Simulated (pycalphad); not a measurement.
Source of the numbers: pycalphad with the COST 507 light-alloy database (1999); pressure 1 atm. The database dates from 1999; later assessments differ in places, in temperatures and in the compounds included. Phase fractions are per mole of atoms.

### Question
Give the equilibrium state of Al-14Fe (at.%) at 810 K.

### Answer
AL13FE4, fraction 0.592, with 23.7 Fe at.%; fcc, fraction 0.408, with 0.01 Fe at.%.

### Question
Give the equilibrium state of Al-14Fe (at.%) at 1090 K.

### Answer
```
T = 1090.00 K, P = 101325 Pa, N = 1 mol of atoms
G = -62125 J/mol, H = 12090 J/mol, S = 68.09 J/(mol K)  (SER reference)
chemical potentials (J/mol): Al -49797, Fe -137849
phase             fraction      x(Al)      x(Fe)
AL13FE4             0.5204     0.7609     0.2391
LIQUID              0.4796     0.9675     0.0325
```

Database names, with the compositions (at.%) that they take in these runs: AL13FE4: Al 76 Fe 24.
